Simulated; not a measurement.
H2I2Si, singlet, at a GFN2-xTB geometry (all electrons, no relativity); R2SCAN/STO-3G run with an electronic-structure code.

Input for the program:
Input for the program:
```yaml
crystal:
  periodic: [false, false, false]
  atoms:
    - {symbol: Si, position_ang: [0.00263397, -1.21615354, 0.04590132]}
    - {symbol: I, position_ang: [2.00783398, 0.20206692, -0.01564962]}
    - {symbol: I, position_ang: [-2.00869176, 0.19398498, 0.00070142]}
    - {symbol: H, position_ang: [0.00918848, -1.93604203, 1.30014916]}
    - {symbol: H, position_ang: [-0.00060186, -2.02855865, -1.15051312]}
basis:
  gaussian:
    orbitals: STO-3G
hamiltonian:
  xc: r2scan
```

### Question
What does the program print? Leave out banner, timings and long lists.

### Answer

```
Functional definition: r2SCAN
686 factors; integrals over basis functions are off by at most 1.8e-5 eV
mean field evaluation 1: about -380778.4642 eV, gradient 2.4e1 eV
mean field evaluation 2: about -380776.8953 eV, gradient 3.1e1 eV
mean field evaluation 4: about -380781.0578 eV, gradient 3.2e-1 eV
mean field evaluation 8: about -380780.9548 eV, gradient 8.9e-5 eV
mean field -380780.95480046 eV, -13993.4419863157 hartree, gradient 8.0e-5 eV, S^2 0.000000; 0 other end points of the search recorded, 0 dependent functions left out
reference -380780.95480568 eV, -13993.4419865074 hartree; 61, 61 occupied and 4, 4 virtual orbitals, 686 factors
Total energy: -380780.95480568 eV, -13993.4419865074 hartree
```
